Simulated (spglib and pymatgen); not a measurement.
This cell was written in a non-standard basis with a shifted origin.

```
CELL_PARAMETERS angstrom
      4.57744     0.00000     4.91904
      0.00444     0.00000    -4.91904
      4.57744     5.66065     4.91904
ATOMIC_POSITIONS crystal
  Ni 0.79225 0.10698 0.34337
  Ni 0.10377 0.60698 0.03185
  O  0.58667 0.52240 0.30915
  O  0.30935 0.19156 0.06607
  O  0.06627 0.69156 0.30915
  O  0.06038 0.50840 0.79691
  O  0.27898 0.00840 0.57831
  O  0.82975 0.02240 0.06607
  O  0.83564 0.20556 0.57831
  O  0.61704 0.70556 0.79691
  W  0.12688 0.10698 0.50874
  W  0.76914 0.60698 0.86648
```

**Question.** Reduce this cell to its standard setting and name the space group.

**Answer.** Monoclinic, point group 2/m, Pearson symbol mP12; the primitive cell holds 12 atoms. Sites, in one of the equivalent choices of origin:

Space group P2/c (No. 13); a = 4.582 Å, b = 5.661 Å, c = 4.919 Å, α = γ = 90.00°, β = 90.05°

```tsv
atom	site	symmetry	x	y	z
Ni	2f	2	0.5000	0.6558	0.2500
W	2e	2	0.0000	0.1789	0.2500
O	4g	1	0.2602	0.3785	0.0948
O	4g	1	0.2217	0.1093	0.5703
```

Structure: Materials Project mp-21179, relaxed with DFT. Worked out with spglib and pymatgen to 0.01 Å.
